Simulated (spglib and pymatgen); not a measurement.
```cif
data_BSi2Ti6
_chemical_formula_sum 'Ti6 Si2 B1'
_space_group_name_H-M_alt 'P-62m'
_space_group_IT_number 189
_space_group_name_Hall 'P -6 -2'
_cell_length_a 6.77759
_cell_length_b 6.77759
_cell_length_c 3.30443
_cell_angle_alpha 90.000
_cell_angle_beta 90.000
_cell_angle_gamma 120.000
loop_
_atom_site_label
_atom_site_type_symbol
_atom_site_symmetry_multiplicity
_atom_site_Wyckoff_symbol
_atom_site_fract_x
_atom_site_fract_y
_atom_site_fract_z
_atom_site_occupancy
Ti1 Ti 3 g 0.76139 0.76139 0.50000 1
Ti2 Ti 3 f 0.00000 0.59976 0.00000 1
Si1 Si 2 d 0.33333 0.66667 0.50000 1
B1 B 1 a 0.00000 0.00000 0.00000 1
```

Decompose the zone-centre vibrations into irreducible representations and say which are IR or Raman active.

Point group -6m2, 9 atoms in the primitive cell, 27 modes. Γ = 2A1' + 2A2' + 7E' + A1'' + 4A2'' + 2E''. Acoustic: E' + A2''. IR active: 6E' + 3A2''. Raman active: 2A1' + 6E' + 2E''. Silent: 2A2' + A1''. (Labels as in phonopy's character tables, standard setting.)

The structure is the DFT-relaxed one (GGA, GGA+U or r2SCAN) of Materials Project entry mp-11750. Worked out with spglib and pymatgen to 0.01 Å.
